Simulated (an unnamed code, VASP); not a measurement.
# SnTe2 in two plane-wave programs

One calculation is typed for both programs; each brings its own data sets. How far apart do they land? Of the first pair: The structure shown is the start of the unnamed-code relaxation below; VASP solves that cell, so the two are compared at the walk's first step.

Method: plane waves, with VASP 6.6.1 beside it; PBEsol, in the unnamed code.

## (1) Set-up

The cell holds 3 atoms: 2 Te and 1 Sn. Its edges and angles: a = 3.613 Å, b = 3.613 Å, c = 30.335 Å, α = 90.0°, β = 90.0°, γ = 60.0°. Vacuum lies along c. The height across the vacuum is the one that the program set for its solve, not the one typed.

## (2) the unnamed code: relaxation, PBEsol

The unnamed code runs on its default PAW (the set named soft_2) files.

The two programs are compared at the cell with which this relaxation starts, whose forces are those of its first step.

The input, input.yaml:

```yaml
crystal:
  lattice:
    - [3.6132722504, 2.9e-09, 0.0]
    - [1.8066361227, 3.1291855611, 0.0]
    - [0.0, 0.0, 19.4153488]
  atoms:
    - { symbol: Te, position: [0.0, 0.0, 0.58414215] }
    - { symbol: Te, position: [0.6666666667, 0.6666666667, 0.41585785] }
    - { symbol: Sn, position: [0.3333333333, 0.3333333333, 0.5] }
  periodic: [true, true, false]
kpoints:
  mp_grid: { grid: [7, 7, 1] }
scf:
  occupations: { method: fermi_dirac, width: 0.05 }
hamiltonian:
  xc: pbesol
output:
  forces: true
  stress: true
relax:
  f_tol: 0.02
  max_steps: 50
  cell: {}
```

Started as:

```bash
$ dft run input.yaml --threads 2 --pin off --max-ram 5120MiB --backend cpu --events-out ev --progress --plain --runs-dir out
```

Numbers of over 12 decimals in the logs are rounded to 6 here.

The program printed:

```text
Warning: crystal.periodic: the lattice vector that does not repeat stood 0.000° off the slab's normal, 19.415 Å along it as the deck builds it. The run solves the slab on a vector along the normal, 30.335 Å long, with every atom where it was (on the deck's vector they left 16.15 Å outside them, and the widest stretch free of ions among them is 1.63 Å). A fractional position that the run reports is one of the run's ce [...]
crystal.periodic: the lattice vector that does not repeat stood 0.000° off the slab's normal, 19.415 Å along it as the deck builds it. The run solves the slab on a vector along the normal, 30.335 Å long, with every atom where it was (on the deck's vector they left 16.15 Å outside them, and the widest stretch free of ions among them is 1.63 Å). A fractional position that the run reports is one of the run's cell, which [...]
Engine: dft, x86_64-unknown-linux-gnu
Pseudopotentials: kind: paw
Pseudopotential: Te, paw, valence charge 16, recommended cutoff 420 eV (normal), Te.paw
Pseudopotential: Sn, paw, valence charge 14, recommended cutoff 420 eV (normal), Sn.paw
Functional definition: PBEsol
  exchange = pbesol_x
  correlation = pbesol_c
Crystal: 3 atoms, lattice volume = 342.981 Å³
Basis set: ecut = 420 eV, 6569 PW (Γ), exchange–correlation on 50×50×432 points (8 copies of the dense FFT grid, shifted against one another)
Bands: 28, of which v1, the nominal top of the filled ones, is band 23 counted from 1 (22 counted from 0)
Symmetry: 12 space group operations
Space group: P-3m1 (ITA 164), of the structure as read, at distance tolerance 7.0e-5 Å
k-points: 8 of 49
Non-local potential: Te, projectors of the file, l = 0: 2, l = 1: 2, l = 2: 2, l = 3: 2
Non-local potential: Sn, projectors of the file, l = 0: 2, l = 1: 2, l = 2: 2, l = 3: 2
PAW form: soft (Blöchl's): semilocal exchange-correlation on the pseudo side does not see the compensation charge
PAW frozen core: Te, regenerated for the run's functional, and the local potential with it (the file was generated under x = pbe(κ = 0.804, μ = 0.219515), c = pbe(β = 0.066725))
PAW frozen core: Sn, regenerated for the run's functional, and the local potential with it (the file was generated under x = pbe(κ = 0.804, μ = 0.219515), c = pbe(β = 0.066725))
PAW one-centre angular grid: Te, 590 points (default); XC on 64 Gauss nodes
PAW one-centre angular grid: Sn, 590 points (default); XC on 64 Gauss nodes
Initial density: superposition of atomic densities (neutral atoms: chi_scale 0, normalization atom), corrected by the library's trained network
Initial wavefunctions: pseudopotential atomic-orbital guess
Functional: x = pbesol(κ = 0.804, μ = 0.123457), c = pbesol(β = 0.046)
[...]
Basis set: ecut = 420 eV, 8333 PW (Γ), exchange–correlation on 54×54×432 points (8 copies of the dense FFT grid, shifted against one another)
Initial wavefunctions: pseudopotential atomic-orbital guess (no wavefunctions were taken with the density)
iter 1 solved again at ethr=3.34e-6 eV; its pass at ethr=3.10e-3 eV (dr2=1.54e-3 eV) is discarded
SCF iter   1: F=—  HF=-19752.927652 eV  |F-HF|=—  |Δ(HF+E_count)|=         —  Δρ=2.19e-4  dr2=7.83e-6  ethr=3.34e-6  ⟨swp⟩=4.0  Hψ=2218  notcnv=0
eigensolver tolerance schedule: the retry pair's looser diagonalisation over-reported the residual by 195.03 of it (diagonalisation noise at 0.27 of the residual, at the tolerance the schedule requests for it); recorded, not acted on — ethr = c·dr2/N_el stays at c = 1.0e-1
preconditioner: auto → LDOS  [insulator: Δε(μ)=0.225 eV  Ē_g=8.375 eV  σ=0.050 eV  W_gap=0.64  n_scr=48 (ndim 8)  ℏωp=7.2 eV  f_vac=0.747  D(μ)=1.46/eV (n_scr^D=6)  ε∞_Penn≈1.7  β→1.0]
SCF iter   2: F=—  HF=-19752.932794 eV  |F-HF|=—  |Δ(HF+E_count)|=   5.14e-3  Δρ=1.32e-5  dr2=1.11e-6  ethr=1.70e-8  ⟨swp⟩=4.2  Hψ=589  notcnv=0
SCF iter   3: F=—  HF=-19752.932831 eV  |F-HF|=—  |Δ(HF+E_count)|=   3.71e-5  Δρ=7.19e-6  dr2=2.11e-7  ethr=2.41e-9  ⟨swp⟩=2.8  Hψ=433  notcnv=0
SCF iter   4: F=—  HF=-19752.932832 eV  |F-HF|=—  |Δ(HF+E_count)|=   1.23e-6  Δρ=1.58e-6  dr2=1.79e-8  ethr=4.58e-10  ⟨swp⟩=3.0  Hψ=494  notcnv=0
SCF iter   5: F=—  HF=-19752.932832 eV  |F-HF|=—  |Δ(HF+E_count)|=   6.59e-8  Δρ=3.99e-7  dr2=2.41e-9  ethr=3.89e-11  ⟨swp⟩=3.8  Hψ=566  notcnv=0
SCF iter   6: F=—  HF=-19752.932832 eV  |F-HF|=—  |Δ(HF+E_count)|=   5.66e-9  Δρ=1.52e-7  dr2=2.68e-10  ethr=5.23e-12  ⟨swp⟩=3.6  Hψ=391  notcnv=0
SCF iter   7: F=—  HF=-19752.932832 eV  |F-HF|=—  |Δ(HF+E_count)|=   1.38e-9  Δρ=6.38e-8  dr2=3.54e-11  ethr=1.00e-12  ⟨swp⟩=2.1  Hψ=261  notcnv=0
SCF iter   8: F=-19752.932832 eV  HF=-19752.932832 eV  |F-HF|=6.18e-11  |Δ(HF+E_count)|=  5.06e-10  Δρ=1.22e-8  dr2=3.70e-13  ethr=1.00e-12  ⟨swp⟩=9.2  Hψ=1230  notcnv=0
SCF 7 converged in 8 iterations: F = -19752.932832 eV  dr2 = 3.70e-13
relax step   7: F+E_penalty+E_count = -19752.93283209 eV  Δ(F+E_penalty+E_count) = -7.218e-3 eV  max|allowed force component| = 4.843e-4 eV/Å  Δτ_max = 0.0000 Å  P = +0.081 N/m  Ω = 425.117 Å³  fix = [c, alpha, beta]  reactions: c +0.000 N/m  stress off target by 8.15e-2 N/m on what of the cell is left free  SCF on the basis re-selected at this cell (its energy is not comparable with the rows above)  (8 SCF iters)
[...]
relax step   8: F+E_penalty+E_count = -19752.93287422 eV  Δ(F+E_penalty+E_count) = -4.213e-5 eV  max|allowed force component| = 9.419e-4 eV/Å  Δτ_max = 0.0012 Å  P = +0.012 N/m  Ω = 426.000 Å³  energy of the carried Pulay correction = -4.289e-5 eV  fix = [c, alpha, beta]  reactions: c +0.000 N/m  (5 SCF iters, dr2 threshold 9.43e-9 eV, accepted)
[...]
relax step   9: F+E_penalty+E_count = -19752.93291549 eV  Δ(F+E_penalty+E_count) = -4.127e-5 eV  max|allowed force component| = 9.532e-4 eV/Å  Δτ_max = 0.0000 Å  P = +0.012 N/m  Ω = 426.000 Å³  fix = [c, alpha, beta]  reactions: c +0.000 N/m  stress off target by 1.16e-2 N/m on what of the cell is left free  SCF on the basis re-selected at this cell (its energy is not comparable with the rows above)  (6 SCF iters)
basis re-selected at this cell: Δ(F+E_penalty+E_count) = -4.127e-5 eV, ΔP = -0.000 N/m vs the last step (what re-selecting the basis moved, of the pressure what is left beyond the Pulay correction that the steps carried, after the strain that the cell walked since its last selection, with what the two solves' SCF thresholds leave and, on support functions, any second-order correction that the steps lacked; it is no m [...]
SCF converged after 6 iterations
Free energy (F): -19752.932915 eV
Harris-Foulkes:  -19752.932915 eV  (|F-HF|=1.69e-8)
Internal energy: -19752.921026 eV  (E = F + TS)
E sigma→0 (E₀):  -19752.926971 eV
Entropy (-TS):   -0.011890 eV (-3.963 meV/atom)
Fermi energy:    -5.040346 eV
--- Per-component energies (eV) ---
  E_band       = -1251.668703
  E_kinetic    = 549.099463
  E_local      = -82053.703446  (includes V_loc(G=0)·N_el)
  E_nonlocal   = -645.318045
  E_hartree    = 41160.719744
  E_xc         = -624.872157
  E_vxc        = -303.934806  (∫ρ·V_xc dr)
  E_paw        = -13237.117958  (= ΣΔE_a)
  E_vpaw       = -1119.251113  (= ΣTr[D̂ρ^β])
  E_aug_tail   = -0.000336  (compensation charges beyond the density's cutoff)
  E_ewald      = 35097.237239
  E_core_change = 1.034470  (= ΣΔE_core)
  E_smearing   = -0.011890  (= −TS)
  E_closure    = 0.000000  (closes the sum)
  Σ components = -19752.932915   (vs F -19752.932915, Δ=0.00e0)
--- Forces (eV/Å), atoms counted from 1 ---
  atom   1  Te     0.00000000     0.00000000    -0.00095321
  atom   2  Te    -0.00000000    -0.00000000     0.00095321
  atom   3  Sn    -0.00000000     0.00000000     0.00000000
  max |Σ_I F_I| component: 1.08e-19 eV/Å
--- 2D stress c σ (N/m, compression-positive) ---
        0.011569       0.000000       0.000000
        0.000000       0.011569       0.000000
        0.000000       0.000000       0.000000
  P = ½ c Tr σ = 0.0116 N/m
--- Relaxed structure (7 steps of the walk, 7 accepted, 2 SCFs on fresh bases) ---
  F+E_penalty+E_count = -19752.93291549 eV   max|allowed force component| = 9.532e-4 eV/Å   (the final SCF, on the basis selected at the relaxed cell)
  cell:  # Å, volume = 426.0001 Å³
    - [4.026896, 3.224590498127205e-9, 0]
    - [2.013448, 3.487394, 0]
    - [0, 0, 30.334597]
  atoms:
    - { symbol: Te, position: [2.5082632972203313e-19, -9.360965967077784e-19, 0.379093] }
    - { symbol: Te, position: [0.666667, 0.666667, 0.260947] }
    - { symbol: Sn, position: [0.333333, 0.333333, 0.320020] }
```

Run time: 17 s. Hardware: 2 threads of Intel Xeon Platinum 8488C (Sapphire Rapids), shared host; peak memory 0.7 GiB.

## (3) VASP: single point, PBEsol, start cell, pair 1

The same cell, functional, mesh and smearing now go to VASP, with its own data sets.

Lines of VASP's logs that name or quote its potential files are left out.

The input, INCAR:

```
SYSTEM = SnTe2
PREC = Accurate
ENCUT = 400
EDIFF = 1E-06
NELM = 120
ISMEAR = -1
SIGMA = 0.05
LREAL = .FALSE.
ALGO = Normal
GGA = PS
NBANDS = 19
LORBIT = 11
LWAVE = .FALSE.
LCHARG = .FALSE.
ISIF = 2
LDIPOL = .TRUE.
IDIPOL = 3
DIPOL = 0.5 0.5 0.32
LVHAR = .TRUE.
LASPH = .TRUE.
GGA_COMPAT = .FALSE.
NELMDL = -8
```

The input, POSCAR:

```
SnTe2
1.0
    3.6132720000      0.0000000000      0.0000000000
    1.8066360000      3.1291860000      0.0000000000
    0.0000000000      0.0000000000     30.3345970000
Te Sn
2 1
Direct
    0.0000000000      0.0000000000      0.3738742268
    0.6666666667      0.6666666667      0.2661655601
    0.3333333333      0.3333333333      0.3200198770
```

The input, KPOINTS:

```
Automatic mesh
0
Gamma
7 7 1
0 0 0
```

PAW data sets: Te and Sn_d (PBE family, release 64).

Started as:

```bash
$ mpirun -np 1 vasp_std
```

The program printed:

```text
[banner, memory and clock lines left out]
running    1 mpi-ranks, on    1 nodes
 distrk:  each k-point on    1 cores,    1 groups
 distr:  one band on    1 cores,    1 groups

 POSCAR found type information on POSCAR TeSn
 POSCAR found :  2 types and       3 ions
|                                                                             |
|               ----> ADVICE to this user running VASP <----                  |
|                                                                             |
|     You enforced a specific xc type in the INCAR file but a different       |
|     [... a line on the potential file left out ...]
|     I HOPE YOU KNOW WHAT YOU ARE DOING!                                     |
|                                                                             |

 LDA part: xc-table for (Slater+PW92), standard interpolation
 POSCAR, INCAR and KPOINTS ok, starting setup
 FFT: planning ... GRIDC
 FFT: planning ... GRID_SOFT
 FFT: planning ... GRID
 WAVECAR not read
 entering main loop
       N       E                     dE             d eps       ncg     rms          rms(c)
DAV:   1     0.161379961888E+03    0.16138E+03   -0.96097E+03   368   0.863E+02
DAV:   2     0.405010139263E+01   -0.15733E+03   -0.15353E+03   399   0.211E+02
DAV:   3    -0.926628951863E+01   -0.13316E+02   -0.13204E+02   426   0.790E+01
DAV:   4    -0.967721752843E+01   -0.41093E+00   -0.41044E+00   458   0.145E+01
DAV:   5    -0.968611957260E+01   -0.89020E-02   -0.89007E-02   473   0.186E+00
DAV:   6    -0.968639960411E+01   -0.28003E-03   -0.28003E-03   444   0.234E-01
DAV:   7    -0.968641412057E+01   -0.14516E-04   -0.14516E-04   471   0.494E-02
DAV:   8    -0.968641464259E+01   -0.52202E-06   -0.52204E-06   417   0.763E-03    0.131E+01
DAV:   9    -0.954490903077E+01    0.14151E+00   -0.11577E-01   390   0.353E+00    0.754E+00
DAV:  10    -0.948453135641E+01    0.60378E-01   -0.16249E-01   380   0.321E+00    0.524E-01
DAV:  11    -0.948386854399E+01    0.66281E-03   -0.18161E-02   380   0.133E+00    0.253E-01
DAV:  12    -0.948386005755E+01    0.84864E-05   -0.88418E-04   461   0.206E-01    0.189E-01
DAV:  13    -0.948375416628E+01    0.10589E-03   -0.28105E-04   383   0.129E-01    0.572E-02
DAV:  14    -0.948373598495E+01    0.18181E-04   -0.92438E-05   413   0.511E-02    0.212E-02
DAV:  15    -0.948385971191E+01   -0.12373E-03   -0.20554E-04   336   0.623E-02    0.141E-02
DAV:  16    -0.948388629506E+01   -0.26583E-04   -0.12744E-05   397   0.172E-02    0.170E-02
DAV:  17    -0.948395173888E+01   -0.65444E-04   -0.18129E-06   299   0.764E-03    0.946E-03
DAV:  18    -0.948403737660E+01   -0.85638E-04   -0.66064E-06   312   0.137E-02    0.618E-03
DAV:  19    -0.948408202138E+01   -0.44645E-04   -0.10441E-06   310   0.581E-03    0.277E-03
DAV:  20    -0.948411442878E+01   -0.32407E-04   -0.19361E-06   304   0.429E-03    0.229E-03
DAV:  21    -0.948411862556E+01   -0.41968E-05   -0.39343E-08   327   0.129E-03    0.113E-03
DAV:  22    -0.948412851246E+01   -0.98869E-05   -0.28869E-07   291   0.195E-03    0.112E-03
DAV:  23    -0.948412951177E+01   -0.99932E-06   -0.10973E-08   309   0.712E-04
   1 F= -.94841295E+01 E0= -.94795456E+01  d E =-.916787E-02
```

[end of part 1 of 2]

[Lines on the potential files, build, host, timing and source positions are cut from VASP's logs without a mark.]

[Logs are printed without paths, hosts, clocks, repeated set-up lines and the standing remarks that a program may print on its own settings, such as how far it seeks lower states.]

[Hosts, paths, dates, database ids (printed as entryN), source tags and the programs' standing remarks are cut or masked in the printed files.]

[VASP runs that did not converge can be left out without a line of their own.]
